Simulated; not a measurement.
A run for the program: R-RI-MP2/aug-cc-pVQZ on CHN (SMILES C#N) with ghost functions. Files ending in .json are basis or fitting sets from the Basis Set Exchange.

Input for the program:
```yaml
crystal:
  periodic: [false, false, false]
  atoms:
    - {symbol: C, position_ang: [0.67961374, 0.21391318, -0.39599654]}
    - {symbol: N, position_ang: [1.23491063, 0.01474633, 0.58633894]}
    - {symbol: H, position_ang: [0.16018253, 0.39957832, -1.30911524]}
basis:
  gaussian:
    orbitals: aug-cc-pVQZ
    fitting: {mean_field: def2-universal-JKFIT, correlation: aug-cc-pVQZ-RIFIT.json}
    ghost_atoms:
      - {symbol: As, position_ang: [-0.10621519, -0.08051522, 3.70933578]}
      - {symbol: H, position_ang: [1.11668195, 0.82182637, 3.79745394]}
      - {symbol: H, position_ang: [0.74931728, -1.33243213, 3.57444201]}
      - {symbol: H, position_ang: [-0.18589120, -0.22425669, 5.22903640]}
magnetization: {spin_polarized: false}
correlation: {method: mp2, electrons: outside_noble_gas}
scf: {lower_state_search: off}
```

The head of its log:

```
Functional definition: HF
[...]
these checks for a lower state are left out or cut short: stability, starts, cluster_reference, orbital_swaps, neighbouring_geometries, increment
integrals: 0.63 GiB planned
490 factors; integrals over basis functions are off by at most 5.9e0 eV
mean field: 1.04 GiB planned
mean field evaluation 1: about -2526.3880 eV, gradient 2.9e1 eV
mean field evaluation 2: about -2527.2747 eV, gradient 2.4e1 eV
mean field evaluation 4: about -2528.3560 eV, gradient 9.2e-1 eV
mean field -2528.35874981 eV, -92.9154702723 hartree, gradient 1.7e-6 eV, S^2 0.000000; 0 other end points of the search recorded, 0 dependent functions left out
2 core orbitals not correlated
918 factors; their error is unknown
reference -2528.35874981 eV, -92.9154702723 hartree; 5, 5 occupied and 430, 430 virtual orbitals, 918 factors
```

**Question.** Give the final energy of this run.

**Answer.** -93.2840 hartree.
